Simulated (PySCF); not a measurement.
BClH4O2SSi, SMILES B(S[SiH2]Cl)(O)O.

Geometry optimised at B3LYP-D3(BJ)/def2-SVP. This is a generated structure with no PubChem entry under its InChIKey; it may be hypothetical. Other conformers were not sampled.

These are TDA-PBE/def2-SVPD run with PySCF values and carry that method's errors.

Vertical excitations. Isolated molecule, no solvent.

| state | energy (eV) | λ (nm) | f | main pairs |
|---|---|---|---|---|
| S1 | 5.59 | 222 | 0.023 | HOMO→LUMO 93 % |
| S2 | 5.89 | 210 | 0.023 | HOMO→LUMO+1 84 % |
| S3 | 6.15 | 201 | 0.020 | HOMO→LUMO+2 86 % |
| S4 | 6.35 | 195 | 0.009 | HOMO−1→LUMO 86 % |
| S5 | 6.58 | 189 | 0.096 | HOMO−2→LUMO 80 % |
| S6 | 6.65 | 186 | 0.001 | HOMO−1→LUMO+1 97 % |
| S7 | 6.72 | 185 | 0.014 | HOMO→LUMO+3 65 %, HOMO−2→LUMO+1 13 %, HOMO→LUMO+4 12 % |
| S8 | 6.80 | 182 | 0.021 | HOMO−2→LUMO+1 83 % |
| S9 | 6.85 | 181 | 0.008 | HOMO→LUMO+4 76 %, HOMO−1→LUMO+2 13 % |
| S10 | 6.92 | 179 | 0.016 | HOMO−1→LUMO+2 74 % |
| T1 | 5.27 | 235 | 0 | HOMO→LUMO 98 % |
| T2 | 5.63 | 220 | 0 | HOMO→LUMO+1 94 % |
| T3 | 5.90 | 210 | 0 | HOMO→LUMO+2 92 % |
| T4 | 6.08 | 204 | 0 | HOMO−1→LUMO 86 % |
Triplets are in the Tamm–Dancoff approximation.
